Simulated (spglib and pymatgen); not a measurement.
Simulated powder pattern, Co Kα, λ = 1.79026 Å (kinematic, ideal powder, no thermal factors, no anomalous dispersion; the 14 strongest lines at most, above 1 %, up to 2θ = 90°):

```csv
2θ (°),I/Imax (%)
26.96,30
27.95,29
36.81,100
37.50,93
37.94,85
40.44,68
40.79,66
40.88,58
55.57,36
56.08,36
57.76,32
60.37,30
73.72,30
73.89,29
```

Question: Pick the candidate that matches the pattern.
A. TiFeO3, P-1 (No. 2), a = 5.1308 Å, b = 5.1394 Å, c = 5.5542 Å, α = 91.59°, β = 115.58°, γ = 119.41°
B. La4Ti3O12, R-3, hexagonal axes (No. 148), a = b = 5.6022 Å, c = 26.3702 Å, α = β = 90.00°, γ = 120.00°
C. Ti3(BiO3)4, I4/mmm (No. 139), a = b = 3.8381 Å, c = 33.2418 Å, α = β = γ = 90.00°
D. BaTiO3, C222₁ (No. 20), a = 5.7768 Å, b = 9.9505 Å, c = 14.0190 Å, α = β = γ = 90.00°

Answer: A, TiFeO3, P-1 (No. 2), a = 5.1308 Å, b = 5.1394 Å, c = 5.5542 Å, α = 91.59°, β = 115.58°, γ = 119.41°

Other candidates: BaTiO3, DFT-relaxed, Materials Project mp-558125; Ti3(BiO3)4, DFT-relaxed, Materials Project mp-23335; La4Ti3O12, DFT-relaxed, Materials Project mp-3249.

Coordinates from mp-1277107 of the Materials Project (computed, not measured). (spglib and pymatgen; tolerance 0.01 Å.)
